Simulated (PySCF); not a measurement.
Computed IR spectrum (relative IR intensity) of a molecule C2H3BO3. Coordinates come from a PBE0-D3(BJ)/def2-SVP optimisation. The values are those of a single conformer. All values below come from PBE0-D3(BJ)/def2-SVP (PySCF). Frequencies are harmonic and unscaled.

ν (cm⁻¹): 164 (w), 258 (vw), 297 (w), 501 (m), 623 (w), 711 (vw), 938 (w), 989 (s), 1047 (m), 1209 (m), 1318 (m), 1453 (w), 1578 (vs), 1939 (s), 3069 (w), 3143 (vw), 3931 (m) (against the strongest line: vs over 80 %, s over 45 %, m over 15 %, w over 4 %, vw less)

Question: Identify the compound among the candidates.
A) O=C1COB1O
B) O=CB1OCO1
C) C=C1OB(O)O1
D) O=C1CB(O)O1

Answer: A, O=C1COB1O
